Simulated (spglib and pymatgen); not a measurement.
This cell was written in a non-standard basis with a shifted origin.

```cif
data_Cu4Na8S12Sb4
_chemical_formula_sum 'Cu4 Na8 S12 Sb4'
_space_group_name_H-M_alt 'P 1'
_space_group_IT_number 1
_cell_length_a 18.32311
_cell_length_b 6.99363
_cell_length_c 6.75569
_cell_angle_alpha 50.375
_cell_angle_beta 104.089
_cell_angle_gamma 112.438
loop_
_space_group_symop_operation_xyz
  'x, y, z'
loop_
_atom_site_label
_atom_site_type_symbol
_atom_site_fract_x
_atom_site_fract_y
_atom_site_fract_z
_atom_site_occupancy
Cu1 Cu 0.80854 0.05798 0.30932 1
Cu2 Cu 0.30854 0.09318 0.07486 1
Cu3 Cu 0.38144 0.66608 0.07486 1
Cu4 Cu 0.88144 0.63088 0.30932 1
Na1 Na 0.55664 0.67013 0.03713 1
Na2 Na 0.13334 0.74683 0.03713 1
Na3 Na 0.48175 0.30128 0.75871 1
Na4 Na 0.05664 0.97723 0.34705 1
Na5 Na 0.98175 0.19630 0.62547 1
Na6 Na 0.63334 0.05393 0.34705 1
Na7 Na 0.70823 0.42278 0.62547 1
Na8 Na 0.20823 0.52776 0.75871 1
S1 S 0.29091 0.89139 0.89934 1
S2 S 0.20722 0.02461 0.26771 1
S3 S 0.48276 0.80015 0.26771 1
S4 S 0.89907 0.83267 0.48484 1
S5 S 0.79091 0.22451 0.48484 1
S6 S 0.03881 0.45234 0.85048 1
S7 S 0.98276 0.69945 0.11647 1
S8 S 0.15117 0.27172 0.53370 1
S9 S 0.65117 0.56470 0.85048 1
S10 S 0.70722 0.92391 0.11647 1
S11 S 0.53881 0.15936 0.53370 1
S12 S 0.39907 0.49955 0.89934 1
Sb1 Sb 0.26903 0.26051 0.44846 1
Sb2 Sb 0.76903 0.81163 0.93572 1
Sb3 Sb 0.92095 0.46355 0.93572 1
Sb4 Sb 0.42095 0.91243 0.44846 1
```

Q: Find the space group, the conventional cell and the occupied Wyckoff positions.

A: Monoclinic, point group 2/m, Pearson symbol mP28; the primitive cell holds 28 atoms. Sites, in one of the equivalent choices of origin:

Space group P2₁/c (No. 14); a = 5.8554 Å, b = 16.9359 Å, c = 6.9936 Å, α = γ = 90.00°, β = 117.29°

```tsv
atom	site	symmetry	x	y	z
Na	4e	1	0.1550	0.0383	0.3085
Na	4e	1	0.4334	0.3868	0.3809
Cu	4e	1	0.1172	0.2136	0.0996
Sb	4e	1	0.7436	0.3260	0.0192
S	4e	1	0.2928	0.1959	0.4593
S	4e	1	0.6584	0.0562	0.3049
S	4e	1	0.0756	0.8878	0.1260
```

Coordinates from mp-555871 of the Materials Project (computed, not measured). By spglib and pymatgen, symprec 0.01 Å.
